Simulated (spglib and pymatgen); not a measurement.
# Mg$_{2}$Au structure problem

An unreduced description of a crystal follows.

```cif
data_Au4Mg8
_chemical_formula_sum 'Au4 Mg8'
_space_group_name_H-M_alt 'P 1'
_space_group_IT_number 1
_cell_length_a 10.51963
_cell_length_b 6.19823
_cell_length_c 4.33762
_cell_angle_alpha 90.000
_cell_angle_beta 90.000
_cell_angle_gamma 126.101
loop_
_space_group_symop_operation_xyz
  'x, y, z'
loop_
_atom_site_label
_atom_site_type_symbol
_atom_site_fract_x
_atom_site_fract_y
_atom_site_fract_z
_atom_site_occupancy
Au1 Au 0.25868 0.11403 0.33903 1
Au2 Au 0.75868 0.65087 0.83903 1
Au3 Au 0.50298 0.89517 0.83903 1
Au4 Au 0.00298 0.35833 0.33903 1
Mg1 Mg 0.68641 0.85134 0.33903 1
Mg2 Mg 0.82081 0.27895 0.83903 1
Mg3 Mg 0.18641 0.76902 0.83903 1
Mg4 Mg 0.44085 0.39899 0.83903 1
Mg5 Mg 0.57525 0.24018 0.33903 1
Mg6 Mg 0.94085 0.73025 0.33903 1
Mg7 Mg 0.07525 0.15786 0.83903 1
Mg8 Mg 0.32081 0.61021 0.33903 1
```

### Question
Determine the space group and list the independent atoms.

### Answer
Orthorhombic, point group mmm, Pearson symbol oP12; the primitive cell holds 12 atoms. Sites, in one of the equivalent choices of origin:

Space group Pnma (No. 62); a = 6.1982 Å, b = 4.3376 Å, c = 8.4997 Å, α = 90.00°, β = 90.00°, γ = 90.00°

```tsv
atom	site	symmetry	x	y	z
Mg	4c	.m.	0.4588	0.2500	0.1944
Mg	4c	.m.	0.1656	0.7500	0.0600
Au	4c	.m.	0.2316	0.7500	0.3779
```

Coordinates from mp-11250 of the Materials Project (computed, not measured). By spglib and pymatgen, symprec 0.01 Å.
